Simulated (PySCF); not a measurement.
Gas-phase reaction: 3 CH3I + H2 → 3 HI + C3H8

Computed with PySCF and rigid-rotor harmonic-oscillator thermochemistry at 1 bar. † marks an energy on the PBE0/def2-TZVP geometry and frequencies; other levels use their own. MP2 freezes the core. All species are closed-shell singlets. I: scalar-relativistic def2 core potential, no spin-orbit coupling. MP2 isn't extrapolated to the basis-set limit; its ΔH°(298 K) is -121.6 kJ in def2-SVP and -66.0 kJ in def2-TZVPP. The harmonic model lacks anharmonicity and excited electronic states, which grow with temperature; levels with a mode under 35 cm⁻¹ are left out. Internal rotation in C3H8 is treated as a harmonic vibration of one conformer, which makes the entropy rough.

```json
[
 {"level": "HF/def2-TZVP†", "ΔE electronic, kJ": "-93", "ΔH°(298 K), kJ": "-95", "ΔS°(298 K), J/K": "-3", "ΔG°(1000 K), kJ": "-91"},
 {"level": "MP2/def2-SVP†", "ΔE electronic, kJ": "-120", "ΔH°(298 K), kJ": "-122", "ΔS°(298 K), J/K": "-3", "ΔG°(1000 K), kJ": "-117"},
 {"level": "MP2/def2-TZVPP†", "ΔE electronic, kJ": "-64", "ΔH°(298 K), kJ": "-66", "ΔS°(298 K), J/K": "-3", "ΔG°(1000 K), kJ": "-62"},
 {"level": "PBE0/def2-TZVP", "ΔE electronic, kJ": "-77", "ΔH°(298 K), kJ": "-79", "ΔS°(298 K), J/K": "-3", "ΔG°(1000 K), kJ": "-75"},
 {"level": "r2SCAN/def2-TZVP†", "ΔE electronic, kJ": "-69", "ΔH°(298 K), kJ": "-71", "ΔS°(298 K), J/K": "-3", "ΔG°(1000 K), kJ": "-67"},
 {"level": "LDA/def2-TZVP†", "ΔE electronic, kJ": "-95", "ΔH°(298 K), kJ": "-97", "ΔS°(298 K), J/K": "-3", "ΔG°(1000 K), kJ": "-92"}
]
```
ΔH° is lowest at MP2/def2-SVP† and highest at MP2/def2-TZVPP†. No reference value is set beside these.
